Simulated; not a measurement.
Unnamed-code run on K3NaS2 (P-6m2, 6 atoms in the cell): self-consistent single point

Computed with PBE0, default PAW files made with PBE (plane waves; the unnamed code).

Input as run:

Input for the unnamed code:
```yaml
# K3NaS2
crystal:
  lattice:
    - [5.197959, 0.000000, 0.000000]
    - [-2.598980, 4.501565, 0.000000]
    - [0.000000, 0.000000, 7.522560]
  atoms:
    - { symbol: K, position: [0.666667, 0.333333, 0.747700] }
    - { symbol: K, position: [0.666667, 0.333333, 0.252300] }
    - { symbol: K, position: [0.333333, 0.666667, 0.000000] }
    - { symbol: Na, position: [0.000000, 0.000000, 0.500000] }
    - { symbol: S, position: [0.333333, 0.666667, 0.500000] }
    - { symbol: S, position: [0.000000, 0.000000, 0.000000] }
basis:
  ecutwfc: 30.9 Ry
kpoints:
  mp_grid:
    grid: [5, 5, 3]
hamiltonian:
  xc: pbe0
  pseudopotentials:
    kind: paw
scf:
  occupations:
    method: fixed
output:
  forces: true
  eigenvalues: true
  stress: true
```

Output (repeated stretches shortened):

```
WARN the atoms were moved onto the symmetric positions of the space group found under crystal.symmetry.tolerance 1.0e-5 (fractional …
WARN output.stress: scf.convergence.dr2_threshold = 1e-7 eV (the SCF's general default) is looser than the 6e-10 eV advised for a printed stress (1e-10 eV for …
WARN output.stress: scf.exx.energy_threshold = 1e-6 eV is looser than the 6e-8 eV advised for a stress under a hybrid functional (1e-8 eV for each atom of the …
WARN dft: RAYON_NUM_THREADS=1 ignored (pool sized by the plan → 1); use --threads N
Pseudopotentials: kind: paw
Pseudopotential: K, paw, valence charge 9
Pseudopotential: Na, paw, valence charge 9
Pseudopotential: S, paw, valence charge 6
davidson cushion auto → on  (no smearing: the cushion is to keep the highest requested band from converging to the state above it …
Crystal: 6 atoms, lattice volume = 176.020 Å³
Basis set: ecut = 420.4159175005146 eV, 3451 PW (Γ), exchange–correlation on 72×72×108 points (8 copies of the dense FFT grid, shifted against one another)
Bands: 30, of which v1, the nominal top of the filled ones, is band 24 counted from 1 (23 counted from 0)
Symmetry: 12 space group operations
Space group: P-6m2 (ITA 187), of the structure as read, at distance tolerance 5.6e-5 Å
k-points: 10 of 75 (time reversal used)
PAW frozen core: K, regenerated for the run's functional, and the local potential with it
PAW frozen core: Na, regenerated for the run's functional, and the local potential with it
PAW frozen core: S, regenerated for the run's functional, and the local potential with it
Initial density: superposition of atomic densities (neutral atoms: chi_scale 0, normalization atom), corrected by the library's trained network
Initial wavefunctions: pseudopotential atomic-orbital guess
Eigensolver: davidson
Functional: x = pbe(κ = 0.804, μ = 0.2195149727645171), c = pbe(β = 0.06672455060314922), warm-up for x = 0.75 pbe(κ = 0.804, μ = 0.2195149727645171) + 0.25 exact, c = pbe(β = 0.06672455060314922)
   [... inner SCF lines left out ...]
SCF 1 stopped early in 3 iterations: F = -7909.761715 eV  dr2 = 5.58e-5
Functional: x = 0.75 pbe(κ = 0.804, μ = 0.2195149727645171) + 0.25 exact, c = pbe(β = 0.06672455060314922)
Exchange kernel: α = 0.2500, full range, Wigner–Seitz truncation, v(0) = 19232.0983 eV·Å³, q-mesh 5×5×3, nearest image of the exchange supercell L = 22.57 Å, …
SCF 2 stopped early in 6 iterations: F = -7915.096046 eV  dr2 = 2.66e-6
hybrid outer 1: dexx = +1.322e-2 eV, tail = 2.26e-5 eV
Exchange kernel: α = 0.2500, full range, Wigner–Seitz truncation, v(0) = 19232.0983 eV·Å³, q-mesh 5×5×3, nearest image of the exchange supercell L = 22.57 Å, …
SCF 3 converged in 5 iterations: F = -7915.096101 eV  dr2 = 8.98e-10
hybrid outer 2: dexx = +7.833e-7 eV, tail = 1.37e-8 eV, Δε = 2.60e-3 eV (about 7.08e-5 eV left of the loop's levels), ΔF = 1.08e-4 eV/Å (tail 8.53e-5)
solve of the band table under the exchange operator …
the search or the solves at the SCF's close seem to have found levels that the self-consistency loop had missed (the run counts 1) …
hybrid SCF converged: 2 outer / 11 inner (+3 warm-up), last move |dexx| = 7.83e-7 eV, tail = 1.37e-8 eV
Stability not checked (fock_operator)
Free energy (F): -7915.096101 eV
Frozen-core exchange: fock
Harris-Foulkes:  -7915.096101 eV  (|F-HF|=5.85e-10)
Internal energy: -7915.096101 eV  (E = F + TS)
E sigma→0 (E₀):  -7915.096101 eV
Fermi energy:    2.458457 eV
--- Per-component energies (eV) ---
  E_band       = -661.980089
  E_kinetic    = 1095.741482
  E_local      = -3293.611143  (includes V_loc(G=0)·N_el)
  E_nonlocal   = 209.216940
  E_hartree    = 1148.274848
  E_xc         = -492.463624
  E_vxc        = -555.739637  (∫ρ·V_xc dr)
  E_exx        = -157.208929  (= α·E_x^exact, valence–valence)
  E_paw        = -3804.411475  (= ΣΔE_a)
  E_vpaw       = -99.719417  (= ΣTr[D̂ρ^β])
  E_aug_tail   = -0.000040  (compensation charges beyond the density's cutoff)
  E_ewald      = -2620.024181
  E_core_change = -0.609981  (= ΣΔE_core)
  E_smearing   = -0.000000  (= −TS)
  E_closure    = -0.000000  (closes the sum)
  Σ components = -7915.096101   (vs F -7915.096101, Δ=0.00e0)
--- Forces (eV/Å), atoms counted from 1 ---
  atom   1  K     -0.00000000    -0.00000000     0.00816281
  atom   2  K      0.00000000    -0.00000000    -0.00816281
  atom   3  K      0.00000000     0.00000000    -0.00000000
  atom   4  Na     0.00000000    -0.00000000     0.00000000
  atom   5  S      0.00000000     0.00000000    -0.00000000
  atom   6  S      0.00000000    -0.00000000     0.00000000
  max |Σ_I F_I| component: 3.01e-17 eV/Å
--- Stress (GPa, compression-positive) ---
       -2.074313      -0.000000       0.000000
       -0.000000      -2.074313       0.000000
        0.000000       0.000000      -0.951014
  P = ⅓ Tr σ = -1.6999 GPa (-16.999 kbar)
  The stress holds the Pulay correction. Without it, at fixed plane waves, as pw.x and ABINIT print it: P = -1.7069 GPa
--- Band table (eV; the first three rows and the last of 10) ---
  k-point 0: bands = ["-53.4638", "-30.2225", "-30.1962", "-29.3440", "-23.6532", "-23.6247", "-23.6247", "-12.5853", "-12.3435", "-12.3435", "-12.2847", "-12.2847", "-12.2727", "-11.5390", "-11.5072", "-11.5072", "-8.9370", "-8.5897", "0.9523", [...]
  k-point 1: bands = ["-53.4638", "-30.2160", "-30.2028", "-29.3439", "-23.6531", "-23.6247", "-23.6247", "-12.5100", "-12.3506", "-12.3308", "-12.3308", "-12.2979", "-12.2979", "-11.5474", "-11.5068", "-11.5068", "-8.8959", "-8.6167", "1.1679", [...]
  k-point 2: bands = ["-53.4638", "-30.2215", "-30.1960", "-29.3443", "-23.6532", "-23.6251", "-23.6249", "-12.5899", "-12.3565", "-12.3525", "-12.3069", "-12.2865", "-12.2658", "-11.5523", "-11.5281", "-11.5045", "-8.8872", "-8.5235", "1.1181", [...]
  k-point 9: bands = ["-53.4638", "-30.2136", "-30.2014", "-29.3450", "-23.6532", "-23.6259", "-23.6253", "-12.5148", "-12.4018", "-12.3720", "-12.3468", "-12.3262", "-12.3130", "-11.5999", "-11.5102", "-11.5085", "-8.8125", "-8.3584", "0.7628", [...]
```

The run converged, with 14 iterations in all over 3 SCF loops.

The starting cell comes from a database of computed structures (which also holds hypothetical and non-ambient phases and stackings), without a prior relaxation at this level. Its lattice was rescaled by a random factor within 2.5 % of one. The unnamed code's pressure includes its estimate of the finite-basis (Pulay) stress.

Cost on one core of a shared machine: roughly 3 min.
